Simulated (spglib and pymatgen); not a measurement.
Simulated powder pattern, Cu Kα, λ = 1.54184 Å (kinematic, ideal powder, no thermal factors, no anomalous dispersion; the 14 strongest lines at most, above 1 %, up to 2θ = 90°):

| 2θ (°) | I/Imax (%) |
|---|---|
| 34.25 | 1.4 |
| 42.28 | 100 |
| 49.22 | 57 |
| 72.17 | 32 |
| 87.36 | 32 |

**Question.** To which candidate does the pattern belong?
(A) CuNi3N, Pm-3m (No. 221), a = b = c = 3.7021 Å, α = β = γ = 90.00°
(B) LaCu2Ni3, P6/mmm (No. 191), a = b = 5.0414 Å, c = 3.9278 Å, α = β = 90.00°, γ = 120.00°
(C) CdNi3N, Pm-3m (No. 221), a = b = c = 3.8215 Å, α = β = γ = 90.00°
(D) CaNiN, P4₂/mmc (No. 131), a = b = 3.5366 Å, c = 7.0467 Å, α = β = γ = 90.00°

**Answer.** A, CuNi3N, Pm-3m (No. 221), a = b = c = 3.7021 Å, α = β = γ = 90.00°

Other candidates: LaCu2Ni3, DFT-relaxed, Materials Project mp-1222916; CdNi3N, DFT-relaxed, Materials Project mp-1017554; CaNiN, DFT-relaxed, Materials Project mp-28645.

The structure is the DFT-relaxed one (GGA, GGA+U or r2SCAN) of Materials Project entry mp-1017556. Worked out with spglib and pymatgen to 0.01 Å.
